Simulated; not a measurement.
DFT, PBE, plane waves, the program's default PAW files: Al(111) slab of 8 layers, 1x1, N adatom, atoms displaced (Al8N), unrelaxed, 9 atoms. Basis and mesh were picked for this test and aren't claimed converged.

```
Item                                                       Value
------------------------------  --------------------------------
cell                            2.86, 2.86, 27.97 Å; 90, 90, 60°
distance to the nearest atom                      2.06 to 2.86 Å
task                                                single point
k mesh                                                   10×10×1
hamiltonian.xc                                               pbe
kind of files                                                paw
scf.occupations.method                               fermi_dirac
scf.occupations.width                                     0.2 eV
scf.initial_density.chi_scale                                0.1
output.forces                                               true
binding of workers (--pin)                                   off
k-point pools (--kpoint-pools)                                 1
memory maximum (--max-ram)                                  8GiB
accuracy                                        medium (default)
basis.precision                                   auto (default)
basis.xc_grid                                        2 (default)
scf.eigensolver.kind                              auto (default)
scf.convergence.dr2_threshold                    1e-07 (default)
scf.lower_state_search                           light (default)
k-points after symmetry                                       52
bands at the start                                            26
electrons                                                     29
plane waves at Γ                                            3897
cutoff (eV)                                                  420
FFT grid                                               20×20×192
symmetry operations                                            1
```

One run each.

All on 4 threads. The settings tried:
- scf.mixing.algorithm = msr1, scf.mixing.preconditioner = auto (default)
- scf.mixing.algorithm = broyden, scf.mixing.preconditioner = kerker
- scf.mixing.algorithm = auto (default), scf.mixing.preconditioner = kerker
- scf.mixing.algorithm = anderson, scf.mixing.preconditioner = auto (default)
- scf.mixing.algorithm = broyden, scf.mixing.preconditioner = none
- scf.mixing.algorithm = broyden, scf.mixing.preconditioner = auto (default)
- scf.mixing.algorithm = auto (default), scf.mixing.preconditioner = none
- scf.mixing.algorithm = auto (default), scf.mixing.preconditioner = ldos
- scf.mixing.algorithm = auto (default), scf.mixing.preconditioner = kerker_dos
- scf.mixing.algorithm = auto (default), scf.mixing.preconditioner = local_kerker
- scf.mixing.algorithm = auto (default), scf.mixing.preconditioner = auto (default)

Problem. Which settings need the fewest SCF iterations (all cycles of the run, searches included), which the most, and do any fail to converge?

Solution. Fewest SCF iterations (all cycles of the run, searches included), with those close behind: scf.mixing.algorithm = auto (default), scf.mixing.preconditioner = kerker_dos (25); scf.mixing.algorithm = auto (default), scf.mixing.preconditioner = auto (default) (27); scf.mixing.algorithm = msr1, scf.mixing.preconditioner = auto (default) (27); scf.mixing.algorithm = auto (default), scf.mixing.preconditioner = ldos (27). Most among those that reach the base run's result: scf.mixing.algorithm = anderson, scf.mixing.preconditioner = auto (default) (48); scf.mixing.algorithm = broyden, scf.mixing.preconditioner = auto (default) (47); scf.mixing.algorithm = broyden, scf.mixing.preconditioner = none (45). All converged.

| setting | SCF iterations (all cycles of the run, searches included) | applications of H to a band | end |
|---|---|---|---|
| scf.mixing.algorithm = auto (default), scf.mixing.preconditioner = kerker_dos | 25 | 138898 | converged |
| scf.mixing.algorithm = auto (default), scf.mixing.preconditioner = auto (default) | 27 | 428999 | converged |
| scf.mixing.algorithm = msr1, scf.mixing.preconditioner = auto (default) | 27 | 428999 | converged |
| scf.mixing.algorithm = auto (default), scf.mixing.preconditioner = ldos | 27 | 428999 | converged |
| scf.mixing.algorithm = broyden, scf.mixing.preconditioner = kerker | 30 | 165563 | converged |
| scf.mixing.algorithm = auto (default), scf.mixing.preconditioner = none | 35 | 432411 | converged |
| scf.mixing.algorithm = auto (default), scf.mixing.preconditioner = local_kerker | 35 | 350906 | converged |
| scf.mixing.algorithm = auto (default), scf.mixing.preconditioner = kerker | 41 | 244412 | converged |
| scf.mixing.algorithm = broyden, scf.mixing.preconditioner = none | 45 | 705408 | converged |
| scf.mixing.algorithm = broyden, scf.mixing.preconditioner = auto (default) | 47 | 3216278 | converged |
| scf.mixing.algorithm = anderson, scf.mixing.preconditioner = auto (default) | 48 | 2669878 | converged |

12 planned settings were not run, for want of time.

Keys are those of the program.
